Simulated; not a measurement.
# Dielectric response of BaTiO3 (001), TiO2 faces films

Wanted: ε of perovskite BaTiO3 (001), TiO2 faces by finite fields on slabs, and the band edges against the vacuum where run.

Method: plane-wave DFT, PBEsol, built-in PAW, in the first sound run; inputs show where later runs differ.

### Step 1. The structure

The cell holds 13 atoms: 3 Ti, 8 O and 2 Ba. Cell: a = 4.000 Å, b = 4.000 Å, c = 26.000 Å, α = 90.0°, β = 90.0°, γ = 90.0°. It derives from BaTiO3 (perovskite BaTiO3). Vacuum lies along c.

### Step 2. Relaxation, 13 atoms, units 2

The structure is relaxed first, because levels and dipoles at a surface follow the positions of the outer atoms.

input.yaml

```yaml
crystal:
  lattice:
    - [4.0, 0.0, 0.0]
    - [0.0, 4.0, 0.0]
    - [0.0, 0.0, 26.0]
  atoms:
    - { symbol: Ti, position: [0.5, 0.5, 0.3461538462] }
    - { symbol: O, position: [0.0, 0.5, 0.3461538462] }
    - { symbol: O, position: [0.5, 0.0, 0.3461538462] }
    - { symbol: Ba, position: [0.0, 0.0, 0.4230769231] }
    - { symbol: O, position: [0.5, 0.5, 0.4230769231] }
    - { symbol: Ti, position: [0.5, 0.5, 0.5] }
    - { symbol: O, position: [0.0, 0.5, 0.5] }
    - { symbol: O, position: [0.5, 0.0, 0.5] }
    - { symbol: Ba, position: [0.0, 0.0, 0.5769230769] }
    - { symbol: O, position: [0.5, 0.5, 0.5769230769] }
    - { symbol: Ti, position: [0.5, 0.5, 0.6538461538] }
    - { symbol: O, position: [0.0, 0.5, 0.6538461538] }
    - { symbol: O, position: [0.5, 0.0, 0.6538461538] }
kpoints:
  mp_grid: { grid: [8, 8, 1] }
hamiltonian:
  xc: pbesol
scf:
  occupations: { method: fixed }
  convergence: { dr2_threshold: 1.0e-09 }
efield:
  axis: 3
  dipole_correction: true
  ramp_position: 0.97
  ramp_width: 0.06
relax:
  f_tol: 0.003
  max_steps: 100
output:
  eigenvalues: true
  write_potential: true
  write_density: true
  volumetric_format: npy
```

On the command line:

```bash
$ dft run input.yaml --threads 4 --pin off --max-ram 12288MiB --backend cpu --events-out ev --progress --plain --runs-dir out
```

Numbers of over 12 decimals in the logs are rounded to 6 here.

The program printed:

```text
Engine: dft, aarch64-unknown-linux-gnu
Pseudopotentials: kind: paw
Pseudopotential: Ti, paw, valence charge 12, recommended cutoff 420 eV (normal), Ti.paw
Pseudopotential: O, paw, valence charge 6, recommended cutoff 420 eV (normal), O.paw
Pseudopotential: Ba, paw, valence charge 10, recommended cutoff 420 eV (normal), Ba.paw
Functional definition: PBEsol
  exchange = pbesol_x
  correlation = pbesol_c
Crystal: 13 atoms, lattice volume = 416.000 Å³
Basis set: ecut = 420 eV, 8151 PW (Γ), exchange–correlation on 54×54×360 points (8 copies of the dense FFT grid, shifted against one another)
Bands: 65, of which v1, the nominal top of the filled ones, is band 52 counted from 1 (51 counted from 0)
Symmetry: 8 space group operations
k-points: 15 of 64
Non-local potential: Ti, projectors of the file, l = 0: 3, l = 1: 2, l = 2: 3, l = 3: 1
Non-local potential: O, projectors of the file, l = 0: 2, l = 1: 2, l = 2: 1
Non-local potential: Ba, projectors of the file, l = 0: 3, l = 1: 2, l = 2: 2, l = 3: 2
PAW form: soft (Blöchl's): semilocal exchange-correlation on the pseudo side does not see the compensation charge
PAW frozen core: Ti, regenerated for the run's functional, and the local potential with it (the file was generated under x = pbe(κ = 0.804, μ = 0.219515), c = pbe(β = 0.066725))
PAW frozen core: O, regenerated for the run's functional, and the local potential with it (the file was generated under x = pbe(κ = 0.804, μ = 0.219515), c = pbe(β = 0.066725))
PAW frozen core: Ba, regenerated for the run's functional, and the local potential with it (the file was generated under x = pbe(κ = 0.804, μ = 0.219515), c = pbe(β = 0.066725))
PAW one-centre angular grid: Ti, 590 points (default); XC on 64 Gauss nodes
PAW one-centre angular grid: O, 110 points (default); XC on 64 Gauss nodes
PAW one-centre angular grid: Ba, 194 points (default); XC on 64 Gauss nodes
Initial density: superposition of atomic densities (neutral atoms: chi_scale 0, normalization atom), corrected by the library's trained network
Initial wavefunctions: pseudopotential atomic-orbital guess
Functional: x = pbesol(κ = 0.804, μ = 0.123457), c = pbesol(β = 0.046)
SCF iter   1: F=—  HF=-23651.842553 eV  |F-HF|=—  |Δ(HF+E_count)|=         —  Δρ=1.05e-2  dr2=3.97e-1  ethr=1.77e-3  p=-0.000 e·Å  D=-4.58e-14 V/Å  ΔV_dip=0.00 eV  dr2_dipole=3.80e-9  V_vac-E_F(+/−)=4.68/4.68 eV  ⟨swp⟩=4.9  Hψ=3620  notcnv=0  defer=146
efield: sawtooth ramp at fractional position 0.9700 (set: `efield.ramp_position`, or a place that a band, a saddle search or an elastic batch's reference lends), width 0.0600; the density the first Hamiltonian is built on has a dipole p = -0.000 e·Å; the dipole correction subtracts the counter field D = -4.58e-14 V/Å, which shifts the + side's vacuum level by +0.00 eV against the − side's; the planar-averaged density in the ramp window peaks in size at 3.3e-6 e/Å³
preconditioner: auto → Resta (q_TF=auto, 2.165 Å⁻¹)  ε∞=3.7  [insulator: Δε(μ)=0.862 eV  Ē_g=9.642 eV  n_scr=68 (ndim 8)  ℏωp=15.9 eV  f_vac=0.575  ε∞_Penn≈3.7  vacuum switching on, ρ_ref=6.7e-3 e/Å³]
SCF iter   2: F=—  HF=-23651.808271 eV  |F-HF|=—  |Δ(HF+E_count)|=   3.43e-2  Δρ=8.17e-3  dr2=3.10e-1  ethr=3.82e-4  p=0.000 e·Å  D=7.45e-6 V/Å  ΔV_dip=-0.00 eV  dr2_dipole=4.30e-9  V_vac-E_F(+/−)=5.00/5.00 eV  ⟨swp⟩=2.3  Hψ=1755  notcnv=0  defer=155
density mixer auto → msr1: gapped (density of states about μ 0.12 of a free-electron gas's, 68 screened modes)
SCF iter   3: F=—  HF=-23651.761046 eV  |F-HF|=—  |Δ(HF+E_count)|=   4.72e-2  Δρ=1.63e-3  dr2=1.09e-2  ethr=2.98e-4  p=0.000 e·Å  D=3.20e-6 V/Å  ΔV_dip=-0.00 eV  dr2_dipole=1.02e-9  V_vac-E_F(+/−)=4.86/4.86 eV  ⟨swp⟩=2.4  Hψ=1288  notcnv=0  defer=156
SCF iter   4: F=—  HF=-23651.760436 eV  |F-HF|=—  |Δ(HF+E_count)|=   6.10e-4  Δρ=6.37e-4  dr2=1.55e-3  ethr=1.05e-5  p=-0.000 e·Å  D=-2.17e-6 V/Å  ΔV_dip=0.00 eV  dr2_dipole=1.53e-10  V_vac-E_F(+/−)=4.90/4.90 eV  ⟨swp⟩=2.5  Hψ=1464  notcnv=0  defer=163
SCF iter   5: F=—  HF=-23651.760507 eV  |F-HF|=—  |Δ(HF+E_count)|=   7.12e-5  Δρ=3.65e-4  dr2=4.32e-4  ethr=1.49e-6  p=-0.000 e·Å  D=-1.23e-6 V/Å  ΔV_dip=0.00 eV  dr2_dipole=2.41e-11  V_vac-E_F(+/−)=4.90/4.90 eV  ⟨swp⟩=2.1  Hψ=1462  notcnv=0  defer=164
SCF iter   6: F=—  HF=-23651.760580 eV  |F-HF|=—  |Δ(HF+E_count)|=   7.25e-5  Δρ=1.10e-4  dr2=4.48e-5  ethr=4.16e-7  p=0.000 e·Å  D=1.27e-6 V/Å  ΔV_dip=-0.00 eV  dr2_dipole=1.84e-10  V_vac-E_F(+/−)=4.91/4.91 eV  ⟨swp⟩=2.1  Hψ=1529  notcnv=0  defer=152
SCF iter   7: F=—  HF=-23651.760588 eV  |F-HF|=—  |Δ(HF+E_count)|=   7.79e-6  Δρ=2.90e-5  dr2=3.40e-6  ethr=4.31e-8  p=0.000 e·Å  D=7.86e-8 V/Å  ΔV_dip=-0.00 eV  dr2_dipole=4.38e-12  V_vac-E_F(+/−)=4.91/4.91 eV  ⟨swp⟩=2.0  Hψ=1400  notcnv=0  defer=126
SCF iter   8: F=—  HF=-23651.760831 eV  |F-HF|=—  |Δ(HF+E_count)|=   2.44e-4  Δρ=1.26e-5  dr2=6.35e-7  ethr=3.26e-9  p=-0.000 e·Å  D=-4.04e-7 V/Å  ΔV_dip=0.00 eV  dr2_dipole=9.94e-12  V_vac-E_F(+/−)=4.91/4.91 eV  ⟨swp⟩=2.1  Hψ=1570  notcnv=0  defer=121
SCF iter   9: F=—  HF=-23651.760832 eV  |F-HF|=—  |Δ(HF+E_count)|=   3.11e-7  Δρ=6.62e-6  dr2=1.76e-7  ethr=6.11e-10  p=0.000 e·Å  D=1.65e-7 V/Å  ΔV_dip=-0.00 eV  dr2_dipole=8.84e-12  V_vac-E_F(+/−)=4.91/4.91 eV  ⟨swp⟩=2.0  Hψ=1439  notcnv=0  defer=121
SCF iter  10: F=—  HF=-23651.760832 eV  |F-HF|=—  |Δ(HF+E_count)|=   2.05e-8  Δρ=1.51e-6  dr2=7.51e-9  ethr=1.70e-10  p=-0.000 e·Å  D=-9.41e-8 V/Å  ΔV_dip=0.00 eV  dr2_dipole=8.75e-13  V_vac-E_F(+/−)=4.91/4.91 eV  ⟨swp⟩=2.1  Hψ=1500  notcnv=0  defer=121
SCF iter  11: F=—  HF=-23651.760832 eV  |F-HF|=—  |Δ(HF+E_count)|=   6.42e-9  Δρ=6.39e-7  dr2=1.77e-9  ethr=7.23e-12  p=0.000 e·Å  D=6.61e-8 V/Å  ΔV_dip=-0.00 eV  dr2_dipole=2.00e-12  V_vac-E_F(+/−)=4.91/4.91 eV  ⟨swp⟩=2.4  Hψ=1627  notcnv=0  defer=121
SCF iter  12: F=—  HF=-23651.760832 eV  |F-HF|=—  |Δ(HF+E_count)|=   1.84e-9  Δρ=1.09e-6  dr2=5.58e-9  ethr=1.00e-12  p=-0.000 e·Å  D=-3.65e-7 V/Å  ΔV_dip=0.00 eV  dr2_dipole=3.14e-11  V_vac-E_F(+/−)=4.91/4.91 eV  ⟨swp⟩=22.8  Hψ=8522  notcnv=0  recentre
SCF iter  13: F=-23651.760832 eV  HF=-23651.760832 eV  |F-HF|=8.73e-11  |Δ(HF+E_count)|=  7.57e-10  Δρ=2.14e-7  dr2=2.29e-10  ethr=1.00e-12  p=0.000 e·Å  D=5.52e-8 V/Å  ΔV_dip=-0.00 eV  dr2_dipole=9.16e-13  V_vac-E_F(+/−)=4.91/4.91 eV  ⟨swp⟩=6.0  Hψ=5951  notcnv=0
SCF 1 converged in 13 iterations: F = -23651.760832 eV  dr2 = 2.29e-10
  greatest PAW one-centre occupation: 0.999 electrons in one spin orbital (limit 2), on the Ti atom at site 5 (counted from 0), in its partial waves of l = 0
[...]
relax step   6: F+E_penalty+E_count = -23652.20837259 eV  Δ(F+E_penalty+E_count) = -1.010e-3 eV  max|allowed force component| = 7.668e-2 eV/Å  Δτ_max = 0.0108 Å  (10 SCF iters, accepted)
[...]
relax step   7: F+E_penalty+E_count = -23652.20922582 eV  Δ(F+E_penalty+E_count) = -8.532e-4 eV  max|allowed force component| = 2.153e-2 eV/Å  Δτ_max = 0.0051 Å  (12 SCF iters, accepted)
SCF iter   1: F=—  HF=-23652.208998 eV  |F-HF|=—  |Δ(HF+E_count)|=         —  Δρ=4.30e-5  dr2=2.99e-5  ethr=1.08e-7  p=0.000 e·Å  D=1.41e-9 V/Å  ΔV_dip=-0.00 eV  dr2_dipole=3.19e-17  V_vac-E_F(+/−)=5.54/5.54 eV  ⟨swp⟩=2.1  Hψ=1690  notcnv=0  defer=28
efield: sawtooth ramp at fractional position 0.9700 (set: `efield.ramp_position`, or a place that a band, a saddle search or an elastic batch's reference lends), width 0.0600; the density the first Hamiltonian is built on has a dipole p = 0.000 e·Å; the dipole correction subtracts the counter field D = 1.41e-9 V/Å, which shifts the + side's vacuum level by -0.00 eV against the − side's; the planar-averaged density in the ramp window peaks in size at 2.1e-6 e/Å³
preconditioner: auto → Resta (q_TF=auto, 2.165 Å⁻¹)  ε∞=3.2  [insulator: Δε(μ)=0.944 eV  Ē_g=10.872 eV  n_scr=68 (ndim 8)  ℏωp=16.3 eV  f_vac=0.584  ε∞_Penn≈3.2  vacuum switching on, ρ_ref=8.6e-3 e/Å³]
SCF iter   2: F=—  HF=-23652.208995 eV  |F-HF|=—  |Δ(HF+E_count)|=   2.63e-6  Δρ=2.85e-5  dr2=3.62e-6  ethr=2.88e-8  p=-0.000 e·Å  D=-1.48e-9 V/Å  ΔV_dip=0.00 eV  dr2_dipole=8.93e-14  V_vac-E_F(+/−)=5.54/5.54 eV  ⟨swp⟩=2.0  Hψ=1370  notcnv=0  defer=26  κ⁻¹=1.0e0(r=1)
density mixer auto → broyden: gapped, where msr1 would fit the directions that read negative (density of states about μ 0.16 of a free-electron gas's, 68 screened modes)
SCF iter   3: F=—  HF=-23652.209243 eV  |F-HF|=—  |Δ(HF+E_count)|=   2.48e-4  Δρ=1.73e-5  dr2=1.62e-6  ethr=3.48e-9  p=0.000 e·Å  D=3.48e-8 V/Å  ΔV_dip=-0.00 eV  dr2_dipole=1.05e-13  V_vac-E_F(+/−)=5.54/5.54 eV  ⟨swp⟩=2.0  Hψ=1519  notcnv=0  defer=26  κ⁻¹=8.1e-2(r=2)
SCF iter   4: F=—  HF=-23652.209243 eV  |F-HF|=—  |Δ(HF+E_count)|=   1.88e-7  Δρ=8.05e-6  dr2=3.15e-7  ethr=1.56e-9  p=0.000 e·Å  D=2.63e-9 V/Å  ΔV_dip=-0.00 eV  dr2_dipole=2.57e-15  V_vac-E_F(+/−)=5.54/5.54 eV  ⟨swp⟩=2.0  Hψ=1224  notcnv=0  defer=26  κ⁻¹=1.1e-2(r=3)
SCF iter   5: F=—  HF=-23652.209243 eV  |F-HF|=—  |Δ(HF+E_count)|=   1.50e-8  Δρ=2.80e-6  dr2=4.14e-8  ethr=3.03e-10  p=-0.000 e·Å  D=-1.53e-8 V/Å  ΔV_dip=0.00 eV  dr2_dipole=2.56e-14  V_vac-E_F(+/−)=5.54/5.54 eV  ⟨swp⟩=2.1  Hψ=1202  notcnv=0  defer=26  κ⁻¹=1.7e-3(r=4)
SCF iter   6: F=—  HF=-23652.209243 eV  |F-HF|=—  |Δ(HF+E_count)|=   1.11e-8  Δρ=1.49e-6  dr2=1.14e-8  ethr=3.98e-11  p=0.000 e·Å  D=4.47e-9 V/Å  ΔV_dip=-0.00 eV  dr2_dipole=1.30e-15  V_vac-E_F(+/−)=5.54/5.54 eV  ⟨swp⟩=2.2  Hψ=1441  notcnv=0  defer=26  κ⁻¹=3.3e-4(r=5)
SCF iter   7: F=—  HF=-23652.209243 eV  |F-HF|=—  |Δ(HF+E_count)|=   6.29e-9  Δρ=6.34e-7  dr2=1.43e-9  ethr=1.10e-11  p=0.000 e·Å  D=4.83e-9 V/Å  ΔV_dip=-0.00 eV  dr2_dipole=2.47e-15  V_vac-E_F(+/−)=5.54/5.54 eV  ⟨swp⟩=2.1  Hψ=1233  notcnv=0  defer=26  κ⁻¹=4.2e-5(r=6)
SCF iter   8: F=-23652.209243 eV  HF=-23652.209243 eV  |F-HF|=1.93e-10  |Δ(HF+E_count)|=   1.05e-9  Δρ=3.91e-7  dr2=5.42e-10  ethr=1.00e-12  p=-0.000 e·Å  D=-4.10e-9 V/Å  ΔV_dip=0.00 eV  dr2_dipole=1.59e-16  V_vac-E_F(+/−)=5.54/5.54 eV  ⟨swp⟩=11.9  Hψ=6684  notcnv=0
SCF 8 converged in 8 iterations: F = -23652.209243 eV  dr2 = 5.42e-10
relax step   8: F+E_penalty+E_count = -23652.20924271 eV  Δ(F+E_penalty+E_count) = -1.689e-5 eV  max|allowed force component| = 3.657e-4 eV/Å  Δτ_max = 0.0006 Å  (8 SCF iters, accepted)
WARN: The output density's exchange-correlation potential varies sharply where the density is thin. Do not read a vacuum level from v_tot or v_xc, or from such a field of the output density. On a cell that repeats whose density bears no net charge and no dipole along the vacuum's axis use v_es (v_loc + v_h of the components); under efield.dipole_correction with no amplitude use v_es + v_field, which holds any externa [...]
SCF converged after 8 iterations
Stability not checked: this state was not tested for a lower state beside it, because the mixer in use, unlike msr1, does not test its closes by its own steps (another_mixer; see scf.mixing.algorithm and scf.lower_state_search)
Free energy (F): -23652.209243 eV
Harris-Foulkes:  -23652.209243 eV  (|F-HF|=1.93e-10)
Internal energy: -23652.209243 eV  (E = F + TS)
E sigma→0 (E₀):  -23652.209243 eV
Fermi energy:    0.604866 eV
Dipole field:    D = 0.000000 V/Å  (p = 0.000000 e·Å, saw-weighted, corrected)
Work function:   Φ+ = 5.5399 eV   Φ− = 5.5398 eV
Levels:          The Fermi level and band energies are counted from a zero that moves with the ramp; work functions are not
--- Per-component energies (eV) ---
  E_band       = -1505.330009
  E_kinetic    = 2547.162259
  E_local      = -106058.095249  (includes V_loc(G=0)·N_el)
  E_nonlocal   = 515.542472
  E_hartree    = 51868.245758
  E_xc         = -1211.927614
  E_vxc        = -1390.553277  (∫ρ·V_xc dr)
  E_paw        = -14557.195044  (= ΣΔE_a)
  E_vpaw       = -855.899380  (= ΣTr[D̂ρ^β])
  E_aug_tail   = 0.019773  (compensation charges beyond the density's cutoff)
  E_efield     = 0.000000  (sawtooth field / dipole correction)
  E_vefield    = 0.000000  (∫n·V_field dr)
  E_ewald      = 43243.035080
  E_core_change = 1.003322  (= ΣΔE_core)
  E_smearing   = -0.000000  (= −TS)
  E_closure    = 0.000000  (closes the sum)
  Σ components = -23652.209243   (vs F -23652.209243, Δ=0.00e0)
--- Forces (eV/Å), atoms counted from 1 ---
  atom   1  Ti     0.00000000     0.00000000     0.00036572
  atom   2  O      0.00000000     0.00000000     0.00002169
  atom   3  O     -0.00000000     0.00000000     0.00002169
  atom   4  Ba    -0.00000000     0.00000000    -0.00009391
  atom   5  O      0.00000000     0.00000000    -0.00018510
  atom   6  Ti    -0.00000000     0.00000000     0.00000020
  atom   7  O      0.00000000     0.00000000    -0.00000015
  atom   8  O     -0.00000000     0.00000000    -0.00000015
  atom   9  Ba    -0.00000000     0.00000000     0.00009367
  atom  10  O     -0.00000000     0.00000000     0.00018523
  atom  11  Ti     0.00000000     0.00000000    -0.00036547
  atom  12  O      0.00000000     0.00000000    -0.00002171
  atom  13  O      0.00000000     0.00000000    -0.00002171
  max |Σ_I F_I| component: 2.02e-9 eV/Å
--- Band table (eV; the first three rows and the last of 15) ---
  k-point 0: bands = [... 48 lower, -0.0436, -0.0436, 0.0017, 0.0017, 1.5442, 1.6444, 1.6444, 2.0378, ... 9 higher]
  k-point 1: bands = [... 48 lower, -0.2729, -0.2601, -0.2296, -0.2266, 1.6485, 1.8587, 1.9206, 2.3666, ... 9 higher]
  k-point 2: bands = [... 48 lower, -0.6988, -0.6388, -0.5036, -0.4263, 1.6769, 2.4801, 2.5178, 2.6974, ... 9 higher]
  k-point 14: bands = [... 48 lower, -0.4537, -0.1307, 0.6037, 0.6049, 3.3344, 3.3344, 3.7990, 3.8669, ... 9 higher]
--- Relaxed structure (8 steps of the walk, 7 accepted, 0 SCFs on fresh bases) ---
  F+E_penalty+E_count = -23652.20924271 eV   max|allowed force component| = 3.657e-4 eV/Å
  atoms:
    - { symbol: Ti, position: [0.5, 0.5, 0.352708] }
    - { symbol: O, position: [0, 0.5, 0.348900] }
    - { symbol: O, position: [0.5, 0.0, 0.348900] }
    - { symbol: Ba, position: [0, 0.0, 0.420682] }
    - { symbol: O, position: [0.5, 0.5, 0.423828] }
    - { symbol: Ti, position: [0.5, 0.5, 0.500000] }
    - { symbol: O, position: [0, 0.5, 0.500000] }
    - { symbol: O, position: [0.5, 0.0, 0.500000] }
    - { symbol: Ba, position: [0, 0.0, 0.579318] }
    - { symbol: O, position: [0.5, 0.5, 0.576172] }
    - { symbol: Ti, position: [0.5, 0.5, 0.647292] }
    - { symbol: O, position: [0, 0.5, 0.651100] }
    - { symbol: O, position: [0.5, 0.0, 0.651100] }
```

Run time: 2.2 min. Hardware: 4 threads of Arm Neoverse V1, shared host; peak memory 1.1 GiB; 8.5 min of CPU time.

Relaxation path:

```csv
step,energy less that of the first step (eV),largest force component (eV/Å)
1,0.0000,2.5420
2,-0.1784,2.0158
3,0.2947,5.2211
4,-0.4371,0.2362
5,-0.4465,0.1378
6,-0.4475,0.0767
7,-0.4484,0.0215
8,-0.4484,0.0004
```

Relaxation step 3 was tried and not accepted.

Forces are held to the 8 operations that the run works with; a distortion that breaks them can't arise in this run.

The atoms that moved most (Å):

```csv
atom,dx,dy,dz,length
Ti11,0.000,0.000,-0.170,0.170
Ti1,0.000,0.000,0.170,0.170
O12,0.000,0.000,-0.071,0.071
O13,0.000,0.000,-0.071,0.071
O3,0.000,0.000,0.071,0.071
O2,0.000,0.000,0.071,0.071
Ba9,0.000,0.000,0.062,0.062
Ba4,0.000,0.000,-0.062,0.062
```

Final coordinates:

```cif
data_structure
_symmetry_space_group_name_H-M 'P 1'
_symmetry_Int_Tables_number 1
_cell_length_a 4.0000
_cell_length_b 4.0000
_cell_length_c 26.0000
_cell_angle_alpha 90.000
_cell_angle_beta 90.000
_cell_angle_gamma 90.000
_cell_volume 416.00
loop_
_atom_site_label
_atom_site_type_symbol
_atom_site_fract_x
_atom_site_fract_y
_atom_site_fract_z
_atom_site_occupancy
Ti1 Ti 0.50000 0.50000 0.35271 1
O2 O 0.00000 0.50000 0.34890 1
O3 O 0.50000 0.00000 0.34890 1
Ba4 Ba 0.00000 0.00000 0.42068 1
O5 O 0.50000 0.50000 0.42383 1
Ti6 Ti 0.50000 0.50000 0.50000 1
O7 O 0.00000 0.50000 0.50000 1
O8 O 0.50000 0.00000 0.50000 1
Ba9 Ba 0.00000 0.00000 0.57932 1
O10 O 0.50000 0.50000 0.57617 1
Ti11 Ti 0.50000 0.50000 0.64729 1
O12 O 0.00000 0.50000 0.65110 1
O13 O 0.50000 0.00000 0.65110 1
```

This step gave:

```
gap on the k-mesh             : 0.9393 eV
dipole along the normal       : 1.76e-8 e·Å
ionisation energy, upper face : 5.540 eV
electron affinity, upper face : 4.601 eV
```

Running mean over 4.0 Å of the planar mean; the ramp of the sawtooth is left out. Table of electron's electrostatic potential energy less the highest filled level by z:

z (Å), electron's electrostatic potential energy less the highest filled level (eV) and a bar from the least value:
```
      3.5       5.54 ##############################
      4.0       5.54 ##############################
      4.5       5.54 ##############################
      5.0       5.54 ##############################
      5.5       5.52 ##############################
      6.0       5.45 ##############################
      6.5       5.10 #############################
      7.0       3.66 #########################
      7.5       1.81 ####################
      8.0       0.68 #################
      8.5      -0.47 ##############
      9.0      -2.26 #########
      9.5      -3.98 #####
     10.0      -4.87 ##
     10.5      -5.38 #
     11.0      -5.74 
     11.5      -5.68 
     12.0      -5.41 #
     12.5      -5.22 #
     13.0      -5.16 ##
     13.5      -5.22 #
     14.0      -5.41 #
     14.5      -5.68 
     15.0      -5.74 
     15.5      -5.38 #
     16.0      -4.87 ##
     16.5      -3.98 #####
     17.0      -2.26 #########
     17.5      -0.47 ##############
     18.0       0.68 #################
     18.5       1.81 ####################
     19.0       3.66 #########################
     19.5       5.10 #############################
     20.0       5.45 ##############################
     20.5       5.52 ##############################
     21.0       5.54 ##############################
     21.5       5.54 ##############################
     22.0       5.54 ##############################
     22.5       5.54 ##############################
```

The relaxation took 8 steps and lowered the energy by 0.45 eV; the largest force on the free atoms ends at 3.7e-4 eV/Å.

The gap is 0.94 eV, with the valence edge 5.54 eV and the conduction edge 4.60 eV under the upper vacuum level.

(Part 1 of 4 ends here.)

[Logs are printed without paths, hosts, clocks, repeated set-up lines and the standing remarks that a program may print on its own settings, such as how far it seeks lower states.]

[Hosts, paths, dates, database ids (printed as entryN), source tags and the programs' standing remarks are cut or masked in the printed files.]

[Maps of the electrostatic potential energy from the program leave out the sawtooth potential of an applied field or a dipole correction, so their vacuum need not be flat; planar profiles and work functions include it.]
